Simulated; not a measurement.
Species: [Nb(OH)5] (charge 0, multiplicity 1).

Give a relaxed geometry from the program with r2SCAN-D4/def2-SVP.

Several could match; the one computed here: the end point of this relaxation, one of several conformers.
Cartesian coordinates (Å) in one orientation:
```xyz
11

Nb     0.094     0.003    -0.133
O      1.380    -1.109     0.694
H      1.763    -1.775     1.270
O      0.946     1.635     0.376
H      0.492     2.474     0.217
O      0.473    -0.603    -1.903
H     -0.098    -0.323    -2.632
O     -1.262    -0.848     0.983
H     -0.931    -1.530     1.583
O     -1.465     0.958    -0.746
H     -2.362     0.815    -0.420
```
